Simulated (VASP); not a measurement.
# A VASP study of La2CdAu2 (PBEsol + D3(BJ)): structure first, properties next, part 5 of 5

What structure and properties does PBEsol + D3(BJ) give La2CdAu2, and how near are they to the measured ones? The start is a computed cell from the Materials Project.

VASP 6.6.1; PBEsol with D3(BJ); plane waves and PAW (La, Cd, Au).

Still holding for the runs below: The k-mesh is coarse for a metal.

So far. Step 5 (Band structure (PBEsol + D3(BJ))): There is no gap at this level. Step 6 (Total and projected DOS (PBEsol + D3(BJ))): The finer mesh and the other smearing move the Fermi level by -0.01 eV from the 3×3×6 run, a small shift, which tests the Fermi level alone. Of the states within 0.3 eV of the Fermi level, the largest shares in the PAW spheres are La d 21 %, Au p 11 % and La f 6 %. The relaxed cell has a = 7.985, c = 3.826 Å (conventional setting).

### Step 7. Field gradients at the nuclei (PBEsol + D3(BJ))

Field gradients probe how far the charge around each nucleus departs from cubic symmetry; LASPH keeps the non-spherical terms inside the spheres.

File INCAR:

```
SYSTEM = La2CdAu2
PREC = Accurate
ENCUT = 400
EDIFF = 1E-07
NELM = 100
ISMEAR = 1
SIGMA = 0.2
LREAL = .FALSE.
ALGO = Normal
GGA = PS
IVDW = 12
NBANDS = 69
LASPH = .TRUE.
LORBIT = 11
LWAVE = .FALSE.
LCHARG = .FALSE.
KPAR = 4
NCORE = 2
LEFG = .TRUE.
```

File POSCAR:

```
La2CdAu2
1.0
    7.9850284105      0.0000000000      0.0000000000
    0.0000000000      7.9850284105      0.0000000000
    0.0000000000      0.0000000000      3.8261864053
La Cd Au
4 2 4
Direct
    0.6735483012      0.1735483012      0.5000000000
    0.3264516988      0.8264516988      0.5000000000
    0.1735483012      0.3264516988      0.5000000000
    0.8264516988      0.6735483012      0.5000000000
    0.0000000000      0.0000000000      0.0000000000
    0.5000000000      0.5000000000      0.0000000000
    0.1273861330      0.6273861330      0.0000000000
    0.8726138670      0.3726138670      0.0000000000
    0.6273861330      0.8726138670      0.0000000000
    0.3726138670      0.1273861330      0.0000000000
```

File KPOINTS:

```
Automatic mesh
0
Gamma
3 3 6
0 0 0
```

Potentials, in the order of the species: La, Cd and Au (PBE family, release 64).

Launch:

```console
$ mpirun -np 8 vasp_std
```

Output:

```text
[... set-up lines as in an earlier step ...]
 entering main loop
       N       E                     dE             d eps       ncg     rms          rms(c)
[... 13 cycles as in an earlier step ...]
DAV:  14    -0.466084315977E+02   -0.35007E-04   -0.21308E-04  3216   0.539E-02    0.139E-02
DAV:  15    -0.466084389474E+02   -0.73497E-05   -0.52717E-05  3216   0.298E-02    0.558E-03
DAV:  16    -0.466084415414E+02   -0.25940E-05   -0.18157E-05  3000   0.155E-02    0.238E-03
DAV:  17    -0.466084422675E+02   -0.72612E-06   -0.57992E-06  2688   0.927E-03    0.888E-04
DAV:  18    -0.466084425076E+02   -0.24012E-06   -0.15443E-06  1640   0.516E-03    0.290E-04
DAV:  19    -0.466084425731E+02   -0.65453E-07   -0.39228E-07  1560   0.363E-03
ion   1
     0.0000000    -0.2951054     0.0000000    -0.5294678    -0.0000000    -0.0000000
     0.0000602    -0.2951054     0.0000000    -0.5294678    -0.0000000    -0.0000000
     0.0000829    -0.2951054     0.0000000    -0.5294678    -0.0000000    -0.0000000
     0.0001141    -0.2951054     0.0000000    -0.5294677    -0.0000000    -0.0000000
     0.0001572    -0.2951053     0.0000000    -0.5294677    -0.0000000    -0.0000000

     0.0000000    18.3632832     0.0000000   -18.4780667     0.0000000     0.0000000
     0.0000602    18.3636203     0.0000000   -18.4726401     0.0000000     0.0000000
     0.0000829    18.3640995     0.0000000   -18.4697656     0.0000000     0.0000000
     0.0001141    18.3650427     0.0000000   -18.4651990     0.0000000     0.0000000
     0.0001572    18.3668259     0.0000000   -18.4579727     0.0000000     0.0000000

ion   2
     0.0000000    -0.2951054     0.0000000    -0.5294678    -0.0000000     0.0000000
     0.0000602    -0.2951054     0.0000000    -0.5294678    -0.0000000     0.0000000
     0.0000829    -0.2951054     0.0000000    -0.5294678    -0.0000000     0.0000000
     0.0001141    -0.2951054     0.0000000    -0.5294677    -0.0000000     0.0000000
     0.0001572    -0.2951053     0.0000000    -0.5294677    -0.0000000     0.0000000

     0.0000000    18.3632832     0.0000000   -18.4780667     0.0000000    -0.0000000
     0.0000602    18.3636203     0.0000000   -18.4726401     0.0000000    -0.0000000
     0.0000829    18.3640995     0.0000000   -18.4697656     0.0000000    -0.0000000
     0.0001141    18.3650427     0.0000000   -18.4651990     0.0000000    -0.0000000
     0.0001572    18.3668259     0.0000000   -18.4579727     0.0000000    -0.0000000

ion   3
     0.0000000     0.2951054    -0.0000000    -0.5294678    -0.0000000    -0.0000000
     0.0000602     0.2951054    -0.0000000    -0.5294678    -0.0000000    -0.0000000
     0.0000829     0.2951054    -0.0000000    -0.5294678    -0.0000000    -0.0000000
     0.0001141     0.2951054    -0.0000000    -0.5294677    -0.0000000    -0.0000000
     0.0001572     0.2951053    -0.0000000    -0.5294677    -0.0000000    -0.0000000

     0.0000000   -18.3632832    -0.0000000   -18.4780667    -0.0000000    -0.0000000
     0.0000602   -18.3636203    -0.0000000   -18.4726401    -0.0000000    -0.0000000
     0.0000829   -18.3640995    -0.0000000   -18.4697656    -0.0000000    -0.0000000
     0.0001141   -18.3650427    -0.0000000   -18.4651990    -0.0000000    -0.0000000
     0.0001572   -18.3668259    -0.0000000   -18.4579727    -0.0000000    -0.0000000

ion   4
     0.0000000     0.2951054    -0.0000000    -0.5294678    -0.0000000    -0.0000000
     0.0000602     0.2951054    -0.0000000    -0.5294678    -0.0000000    -0.0000000
     0.0000829     0.2951054    -0.0000000    -0.5294678    -0.0000000    -0.0000000
     0.0001141     0.2951054    -0.0000000    -0.5294677    -0.0000000    -0.0000000
     0.0001572     0.2951053    -0.0000000    -0.5294677    -0.0000000    -0.0000000

     0.0000000   -18.3632832     0.0000000   -18.4780667     0.0000000    -0.0000000
     0.0000602   -18.3636203     0.0000000   -18.4726401     0.0000000    -0.0000000
     0.0000829   -18.3640995     0.0000000   -18.4697656     0.0000000    -0.0000000
     0.0001141   -18.3650427     0.0000000   -18.4651990     0.0000000    -0.0000000
     0.0001572   -18.3668259     0.0000000   -18.4579727     0.0000000    -0.0000000

ion   5
     0.0000000    -0.0000000    -0.0000000     0.1742838    -0.0000000     0.0000000
     0.0000561    -0.0000000    -0.0000000     0.1742838    -0.0000000     0.0000000
     0.0000772    -0.0000000    -0.0000000     0.1742838    -0.0000000     0.0000000
     0.0001064    -0.0000000    -0.0000000     0.1742838    -0.0000000     0.0000000
     0.0001465    -0.0000000    -0.0000000     0.1742838    -0.0000000     0.0000000

     0.0000000    -0.0000000    -0.0000000   -45.9931163    -0.0000000     0.0000000
     0.0000561    -0.0000000    -0.0000000   -45.9848447    -0.0000000     0.0000000
     0.0000772    -0.0000000    -0.0000000   -45.9803414    -0.0000000     0.0000000
     0.0001064    -0.0000000    -0.0000000   -45.9731141    -0.0000000     0.0000000
     0.0001465    -0.0000000    -0.0000000   -45.9615622    -0.0000000     0.0000000

ion   6
     0.0000000    -0.0000000     0.0000000     0.1742838    -0.0000000    -0.0000000
     0.0000561    -0.0000000     0.0000000     0.1742838    -0.0000000    -0.0000000
     0.0000772    -0.0000000     0.0000000     0.1742838    -0.0000000    -0.0000000
     0.0001064    -0.0000000     0.0000000     0.1742838    -0.0000000    -0.0000000
     0.0001465    -0.0000000     0.0000000     0.1742838    -0.0000000    -0.0000000

     0.0000000    -0.0000000     0.0000000   -45.9931163    -0.0000000    -0.0000000
     0.0000561    -0.0000000     0.0000000   -45.9848447    -0.0000000    -0.0000000
     0.0000772    -0.0000000     0.0000000   -45.9803414    -0.0000000    -0.0000000
     0.0001064    -0.0000000     0.0000000   -45.9731141    -0.0000000    -0.0000000
     0.0001465    -0.0000000     0.0000000   -45.9615622    -0.0000000    -0.0000000

ion   7
     0.0000000    -0.6310504     0.0000000     0.0938508    -0.0000000     0.0000000
     0.0000676    -0.6310504     0.0000000     0.0938508    -0.0000000     0.0000000
     0.0000931    -0.6310504     0.0000000     0.0938508    -0.0000000     0.0000000
     0.0001282    -0.6310504     0.0000000     0.0938508    -0.0000000     0.0000000
     0.0001766    -0.6310504     0.0000000     0.0938508    -0.0000000     0.0000000

     0.0000000     8.7960267    -0.0000000  -184.0581050    -0.0000000     0.0000000
     0.0000676     8.7577710    -0.0000000  -183.7810322    -0.0000000     0.0000000
     0.0000931     8.7398370    -0.0000000  -183.6488872    -0.0000000     0.0000000
     0.0001282     8.7126884    -0.0000000  -183.4474262    -0.0000000     0.0000000
     0.0001766     8.6717678    -0.0000000  -183.1416026    -0.0000000     0.0000000

ion   8
     0.0000000    -0.6310504     0.0000000     0.0938508     0.0000000     0.0000000
     0.0000676    -0.6310504     0.0000000     0.0938508     0.0000000     0.0000000
     0.0000931    -0.6310504     0.0000000     0.0938508     0.0000000     0.0000000
     0.0001282    -0.6310504     0.0000000     0.0938508     0.0000000     0.0000000
     0.0001766    -0.6310504     0.0000000     0.0938508     0.0000000     0.0000000

     0.0000000     8.7960267    -0.0000000  -184.0581050     0.0000000     0.0000000
     0.0000676     8.7577710    -0.0000000  -183.7810322     0.0000000     0.0000000
     0.0000931     8.7398370    -0.0000000  -183.6488872     0.0000000     0.0000000
     0.0001282     8.7126884    -0.0000000  -183.4474262     0.0000000     0.0000000
     0.0001766     8.6717678    -0.0000000  -183.1416026     0.0000000     0.0000000

ion   9
     0.0000000     0.6310504    -0.0000000     0.0938508    -0.0000000    -0.0000000
     0.0000676     0.6310504    -0.0000000     0.0938508    -0.0000000    -0.0000000
     0.0000931     0.6310504    -0.0000000     0.0938508    -0.0000000    -0.0000000
     0.0001282     0.6310504    -0.0000000     0.0938508    -0.0000000    -0.0000000
     0.0001766     0.6310504    -0.0000000     0.0938508    -0.0000000    -0.0000000

     0.0000000    -8.7960267    -0.0000000  -184.0581050    -0.0000000    -0.0000000
     0.0000676    -8.7577710    -0.0000000  -183.7810322    -0.0000000    -0.0000000
     0.0000931    -8.7398370    -0.0000000  -183.6488872    -0.0000000    -0.0000000
     0.0001282    -8.7126884    -0.0000000  -183.4474262    -0.0000000    -0.0000000
     0.0001766    -8.6717678    -0.0000000  -183.1416026    -0.0000000    -0.0000000

ion  10
     0.0000000     0.6310504    -0.0000000     0.0938508    -0.0000000    -0.0000000
     0.0000676     0.6310504    -0.0000000     0.0938508    -0.0000000    -0.0000000
     0.0000931     0.6310504    -0.0000000     0.0938508    -0.0000000    -0.0000000
     0.0001282     0.6310504    -0.0000000     0.0938508    -0.0000000    -0.0000000
     0.0001766     0.6310504    -0.0000000     0.0938508    -0.0000000    -0.0000000

     0.0000000    -8.7960267    -0.0000000  -184.0581050    -0.0000000    -0.0000000
     0.0000676    -8.7577710    -0.0000000  -183.7810322    -0.0000000    -0.0000000
     0.0000931    -8.7398370    -0.0000000  -183.6488872    -0.0000000    -0.0000000
     0.0001282    -8.7126884    -0.0000000  -183.4474262    -0.0000000    -0.0000000
     0.0001766    -8.6717678    -0.0000000  -183.1416026    -0.0000000    -0.0000000

   1 F= -.52078417E+02 E0= -.52076716E+02  d E =-.510145E-02
```

It took 36 s on 8 MPI ranks of Intel Xeon 6975P-C (Granite Rapids), shared host; peak memory 2 GiB.

OUTCAR, selected parts (step 7):

```text
   NELECT =     112.0000    total number of electrons

 E-fermi :   8.0540

 k-point     1 :       0.0000    0.0000    0.0000
  band No.  band energies     occupation
    ...
     51       5.1433      2.00000
     52       5.9076      2.00000
     53       7.0452      2.00000
     54       7.0452      2.00000
     55       7.1160      2.00000
     56       8.3169     -0.06873
     57       8.8169     -0.00000
     58       8.8329     -0.00000
     59       9.1210     -0.00000
     60       9.1444     -0.00000
    ...

 Edisp (eV)   -5.46997

  Total      -0.08293    -0.08293    -0.06370     0.00000     0.00000     0.00000
  in kB      -0.54462    -0.54462    -0.41833     0.00000     0.00000     0.00000
  external pressure =       -0.50 kB  Pullay stress =        0.00 kB

 POSITION                                       TOTAL-FORCE (eV/Angst)
 -----------------------------------------------------------------------------------
      5.37830      1.38579      1.91309         0.003485      0.003485     -0.000000
      2.60673      6.59924      1.91309        -0.003485     -0.003485      0.000000
      1.38579      2.60673      1.91309         0.003485     -0.003485     -0.000000
      6.59924      5.37830      1.91309        -0.003485      0.003485      0.000000
      0.00000      0.00000      0.00000         0.000000      0.000000      0.000000
      3.99251      3.99251      0.00000         0.000000      0.000000      0.000000
      1.01718      5.00970      0.00000        -0.004234     -0.004234      0.000000
      6.96785      2.97533      0.00000         0.004234      0.004234      0.000000
      5.00970      6.96785      0.00000        -0.004234      0.004234     -0.000000
      2.97533      1.01718      0.00000         0.004234     -0.004234      0.000000
 -----------------------------------------------------------------------------------
    total drift:                               -0.000000     -0.000000      0.000000

  FREE ENERGIE OF THE ION-ELECTRON SYSTEM (eV)
  ---------------------------------------------------
  free  energy   TOTEN  =       -52.0784165934 eV

  energy  without entropy=      -52.0733151441  energy(sigma->0) =      -52.07671611

 Electric field gradients after diagonalization (V/A^2)
 (convention: |V_zz| > |V_xx| > |V_yy|)
----------------------------------------------------------------------
 ion       V_xx      V_yy      V_zz     asymmetry (V_yy - V_xx)/ V_zz
----------------------------------------------------------------------
   1      23.588     7.518   -31.107       0.517
   2      23.588     7.518   -31.107       0.517
   3      23.588     7.518   -31.107       0.517
   4      23.588     7.518   -31.107       0.517
   5     -29.044   -29.044    58.087       0.000
   6     -29.044   -29.044    58.087       0.000
   7    -125.399  -106.938   232.337       0.079
   8    -125.399  -106.938   232.337       0.079
   9    -125.399  -106.938   232.337       0.079
  10    -125.399  -106.938   232.337       0.079
----------------------------------------------------------------------

[... 11 parts as in an earlier step ...]

[... 6 further parts left out ...]
```

This step gave:

```yaml
scf_cycles: 19
bands: 69
irreducible_k_points: 12
free_energy_toten: -52.0784 eV
fermi_energy: 8.054 eV
pressure: -0.05025 GPa
```

Electric field gradients, by row:

| atom | Vxx (V/Å²) | Vyy (V/Å²) | Vzz (V/Å²) | asymmetry |
| --- | --- | --- | --- | --- |
| La1 | 23.59 | 7.518 | -31.11 | 0.517 |
| La2 | 23.59 | 7.518 | -31.11 | 0.517 |
| La3 | 23.59 | 7.518 | -31.11 | 0.517 |
| La4 | 23.59 | 7.518 | -31.11 | 0.517 |
| Cd5 | -29.04 | -29.04 | 58.09 | 0 |
| Cd6 | -29.04 | -29.04 | 58.09 | 0 |
| Au7 | -125.4 | -106.9 | 232.3 | 0.079 |
| Au8 | -125.4 | -106.9 | 232.3 | 0.079 |
| Au9 | -125.4 | -106.9 | 232.3 | 0.079 |
| Au10 | -125.4 | -106.9 | 232.3 | 0.079 |

The largest gradient, 232.34 V/Å², sits on Au7 and like sites; times the quadrupole moment of a nucleus that has one, it gives the coupling that NMR and NQR see.

### Step 8. Total energy, forces and stress (PBEsol + D3(BJ)), changed input

This run is made with a changed input; what comes of it follows.

INCAR: that of step 7 with these lines changed.

```diff
@@ -3,4 +3,4 @@
 ENCUT = 400
-EDIFF = 1E-07
-NELM = 100
+EDIFF = 1E-06
+NELM = 6
 ISMEAR = 1
@@ -18,2 +18,2 @@
 NCORE = 2
-LEFG = .TRUE.
+ISIF = 2
```

POSCAR is that of step 7.

KPOINTS is that of step 7.

Launch:

```console
$ mpirun -np 8 vasp_std
```

Output:

```text
[... set-up lines as in an earlier step ...]
 entering main loop
       N       E                     dE             d eps       ncg     rms          rms(c)
[... 5 cycles as in an earlier step ...]
DAV:   6    -0.470674074765E+02    0.37808E+01   -0.86493E+01  2968   0.444E+01
 -----------------------------------------------------------------------------
|                                                                             |
|           W    W    AA    RRRRR   N    N  II  N    N   GGGG   !!!           |
|           W    W   A  A   R    R  NN   N  II  NN   N  G    G  !!!           |
|           W    W  A    A  R    R  N N  N  II  N N  N  G       !!!           |
|           W WW W  AAAAAA  RRRRR   N  N N  II  N  N N  G  GGG   !            |
|           WW  WW  A    A  R   R   N   NN  II  N   NN  G    G                |
|           W    W  A    A  R    R  N    N  II  N    N   GGGG   !!!           |
|                                                                             |
|     The electronic self-consistency was not achieved in the given           |
|     number of steps (NELM). The forces and other quantities evaluated       |
|     might not be reliable so examine the results carefully. If you find     |
|     spurious results, we suggest increasing NELM, if you were close to      |
|     convergence or switching to a different ALGO or adjusting the           |
|     density mixing parameters otherwise.                                    |
|                                                                             |
 -----------------------------------------------------------------------------

   1 F= -.52537381E+02 E0= -.52535033E+02  d E =-.704628E-02
```

Elapsed: 13 s, on 8 MPI ranks; peak memory 1.9 GiB.

From OUTCAR (step 8):

```text
 k-point     1 :       0.0000    0.0000    0.0000
  band No.  band energies     occupation
    ...
     51       5.0428      2.00000
     52       5.8064      2.00000
     53       6.9814      2.00000
     54       6.9848      2.00000
     55       7.0167      2.00000
     56       8.3879     -0.04379
     57       8.7866     -0.00000
     58       9.0467     -0.00000
     59       9.4720     -0.00000
     60       9.6766     -0.00000
    ...

 Edisp (eV)   -5.46997

  Total      40.64408    40.64408    44.28113     0.00000     0.00000     0.00000
  in kB     266.92472   266.92472   290.81060     0.00000     0.00000     0.00000
  external pressure =      274.89 kB  Pullay stress =        0.00 kB

 POSITION                                       TOTAL-FORCE (eV/Angst)
 -----------------------------------------------------------------------------------
      5.37830      1.38579      1.91309        -0.127888     -0.127888      0.000000
      2.60673      6.59924      1.91309         0.127888      0.127888     -0.000000
      1.38579      2.60673      1.91309        -0.127888      0.127888      0.000000
      6.59924      5.37830      1.91309         0.127888     -0.127888     -0.000000
      0.00000      0.00000      0.00000         0.000000      0.000000      0.000000
      3.99251      3.99251      0.00000         0.000000      0.000000      0.000000
      1.01718      5.00970      0.00000        -0.066639     -0.066639     -0.000000
      6.96785      2.97533      0.00000         0.066639      0.066639      0.000000
      5.00970      6.96785      0.00000        -0.066639      0.066639     -0.000000
      2.97533      1.01718      0.00000         0.066639     -0.066639      0.000000
 -----------------------------------------------------------------------------------
    total drift:                               -0.000000     -0.000000      0.000000

  FREE ENERGIE OF THE ION-ELECTRON SYSTEM (eV)
  ---------------------------------------------------
  free  energy   TOTEN  =       -52.5373814968 eV

  energy  without entropy=      -52.5303352155  energy(sigma->0) =      -52.53503274

[... 9 parts as in an earlier step ...]

[... 10 further parts left out ...]
[key lines of the parts left out:]
E-fermi :   8.0628
```

The electronic loop ended without reaching EDIFF, so its numbers are not used.

The fault in the input: too few electronic steps (NELM = "6"). Raise NELM, or leave it at its default of 60.

### Step 9. Outcome

```json
{
 "relaxed volume": "24.40 Å³/atom",
 "relaxed conventional cell a, b, c": "7.985, 7.985, 3.826 Å",
 "space group after relaxing, within 0.02 Å": "P4/mbm (No. 127)",
 "band gap": "none, a metal",
 "DOS at the Fermi level": "9.24 states/eV/cell",
 "largest field gradient Vzz": "232.34 V/Å² on Au7"
}
```

In words: With PBEsol + D3(BJ), La2CdAu2 relaxes to 24.40 Å³/atom in space group P4/mbm (held by the symmetry of the run) and comes out as a metal. Band structure (PBEsol + D3(BJ)): Of the bands kept, 6 cross the Fermi level on this path. Spin-orbit coupling is left out, and with elements this heavy it would split and shift bands near the Fermi level. The k-sampling is coarse for a metal, so the Fermi level, pressures and the shape of the cell carry errors. No search among competing phases was made, and a listed structure need not be the one stable at ambient conditions. All values are for a static lattice at zero temperature.

Comparison with the measured values:

| quantity | measured | PBEsol with D3(BJ) |
| --- | --- | --- |
| lattice constant a (Å) | 8.092 | 7.985 (-1.3 %) |
| lattice constant c (Å) | 4.003 | 3.826 (-4.4 %) |

Measured values from arxiv:cond-mat/0509703 (2005).

Verdict: The lattice constant a is off by -1.3 %: fair agreement. The lattice constant c is off by -4.4 %: a clear miss. The grades are ours: good and fair within 0.7 and 1.5 % for the lattice constant a and 0.8 and 2 % for the lattice constant c. Zero-point motion and thermal expansion are not in the computed lattice constants.

[Lines on the potential files, build, host, timing and source positions are cut from VASP's logs without a mark.]

[Logs are printed without paths, hosts, clocks, repeated set-up lines and the standing remarks that a program may print on its own settings, such as how far it seeks lower states.]

[Hosts, paths, dates, database ids (printed as entryN), source tags and the programs' standing remarks are cut or masked in the printed files.]

[A measured line is paired with the nearest computed mode of its activity, which favours agreement.]

[In band tables of VASP the shares of atoms and orbitals are scaled to a sum of 1 inside the atoms' spheres.]
